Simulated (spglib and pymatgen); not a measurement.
## AlGaAs$_{2}$ structure problem

A powder of AlGaAs2 is trigonal.

Simulated powder pattern, Mo Kα, λ = 0.71073 Å (kinematic, ideal powder, no thermal factors, no anomalous dispersion; the 18 strongest lines at most, above 1 %, up to 2θ = 45°):

```csv
2θ (°),I/Imax (%)
6.22,9.2
11.93,6.8
12.46,100
12.47,33
14.40,6.0
20.41,52
20.42,52
23.99,52
24.00,17
29.03,18
31.69,15
31.70,7.3
31.71,7.3
35.75,28
35.77,9.2
38.00,16
41.51,5.4
43.51,9.5
```

### Question
Index the lines and give the lattice centring and cell parameters.

### Answer
Centring R, a = b = 4.0113 Å, c = 19.6376 Å, α = β = 90.00°, γ = 120.00°. Lines: 6.22° (0003), 11.93° (1 0 -1 1), 12.46° (0 1 -1 2), 12.47° (0006), 14.40° (1 0 -1 4), 20.41° (1 1 -2 0), 20.42° (0 1 -1 8), 23.99° (1 1 -2 6)+(2 0 -2 2), 24.00° (1 0 -1 10), 29.03° (2 0 -2 8), 31.69° (1 2 -3 2), 31.70° (0 2 -2 10), 31.71° (0 1 -1 14), 35.75° (1 2 -3 8)+(3 0 -3 0), 35.77° (1 0 -1 16), 38.00° (2 1 -3 10)+(3 0 -3 6), 41.51° (2 2 -4 0), 43.51° (2 2 -4 6)+(3 1 -4 2). The structure behind the pattern has space group R3m, hexagonal axes (No. 160); the lines alone need not fix it.

Structure: Materials Project mp-1228891, relaxed with DFT. Worked out with spglib and pymatgen to 0.01 Å.
